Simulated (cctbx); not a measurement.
# Accept or mend?

Cell a = 11.4860 Å, b = 15.3430 Å, c = 5.3240 Å, α = 90.00°, β = 90.00°, γ = 90.00°; space group Iba2 (no. 45). The compound is KAgTeO3.

The data are simulated with cctbx, not measured: Mo Kα, λ = 0.71073 Å, to d = 0.77 Å, 70 % of the full sphere, strongest reflection 70000 counts, noise from counting, a 3 % proportional error and a noise floor of 15 counts (s.d.); no absorption, and some extinction, which the refinements don't model.

An anisotropic refinement with weights 1/σ² prints:

```text
Rint 0.024, 1066 unique reflections to 0.77 A
cycle     R1     wR2    GooF  max shift (A)
   1  0.0396  0.1009   3.278   0.01580
   6  0.0269  0.0622   2.023   0.00039
final R1 0.0269 wR2 0.0622 GooF 2.023  parameters 54  data/parameter 19.7
atom        x        y        z      Ueq    occ   su(xyz)  su(Uiso or U11)
Te1    0.13912  0.88850  0.49344   0.0031  1.000  0.00018  0.0002
Ag1    0.37975  0.75622  0.49896   0.0041  1.000  0.00019  0.0002
Ti1    0.36924  0.90560  0.00995   0.0145  1.000  0.00070  0.0006
O1     0.13588  0.89539  0.12771   0.0051  1.000  0.00101  0.0023
O2     0.29931  0.89616  0.54129   0.0058  1.000  0.00091  0.0019
O3     0.61491  0.27213  0.02214   0.0131  1.000  0.00213  0.0019
difference map: max 0.63 min -3.51 rms 0.33
Q1    0.2229  0.4162  0.9520    8    0.66  1.11 A from Ti1
Q2    0.0326  0.3822  0.9966    8    0.64  1.18 A from Ti1
Q3    0.0989  0.3401  0.9251    8    0.64  1.16 A from Ti1
Q4    0.1388  0.1663  0.9294    8    0.64  0.91 A from Te1
Q5    0.1517  0.3387  0.0747    8    0.63  1.11 A from Ti1
Q6    0.0949  0.4733  0.4907    8    0.59  1.72 A from O2
```

Q: Accept it or mend it, and why?

Mend it. The fault: wrong element: Ti1 is K. Against the right model at the same level, R1 goes from 0.0150 to 0.0269 and GooF from 1.02 to 2.02, U of Ti1 swells from 0.0076 to 0.0145 Å² and a hole of -3.5 e/Å³ opens. Ti1 has 3 electrons too many and its U swells to shed them, as expected.

The compound is KAgTeO3. The right model at the same level gives:

```text
Rint 0.024, 1066 unique reflections to 0.77 A
cycle     R1     wR2    GooF  max shift (A)
   1  0.0209  0.0502   1.630   0.01123
   5  0.0150  0.0314   1.022   0.00033
final R1 0.0150 wR2 0.0314 GooF 1.022  parameters 54  data/parameter 19.7
atom        x        y        z      Ueq    occ   su(xyz)  su(Uiso or U11)
Te1    0.13914  0.88849  0.49373   0.0030  1.000  0.00009  0.0001
Ag1    0.37974  0.75623  0.49881   0.0042  1.000  0.00009  0.0001
K1     0.36929  0.90546  0.00887   0.0076  1.000  0.00039  0.0003
O1     0.13594  0.89542  0.12953   0.0052  1.000  0.00050  0.0012
O2     0.29954  0.89650  0.54172   0.0054  1.000  0.00045  0.0010
O3     0.61466  0.27262  0.02347   0.0129  1.000  0.00102  0.0010
Flack x: 0.06(3)
Hooft y: 0.054(36)  Bijvoet pairs: 467
difference map: max 0.53 min -1.08 rms 0.19
Q1    0.0263  0.3797  0.9941    8    0.55  1.26 A from K1
Q2    0.2563  0.1352  0.6468    8    0.55  1.46 A from O1
Q3    0.0000  0.0000  0.3678    4    0.53  2.44 A from Te1
Q4    0.2372  0.4811  0.9900    8    0.52  1.69 A from K1
Q5    0.0000  0.0000  0.1123    4    0.51  2.24 A from O1
Q6    0.1006  0.4748  0.4780    8    0.51  1.69 A from O2
```

The model was made for the exercise: a known structure type with other elements put in, its volume estimated, not relaxed; displacement parameters are assumed.

What the underlying runs cost (cctbx, KAgTeO3), all on 1 thread of AMD EPYC 7B13 (Zen 3), shared host:

| run | wall time |
| --- | --- |
| refinement | 0.64 s |
| refinement (altered settings) | 0.61 s |

[Middle refinement cycles are left out of these outputs.]

[Logs are printed without paths, hosts, clocks, repeated set-up lines and the standing remarks that a program may print on its own settings, such as how far it seeks lower states.]
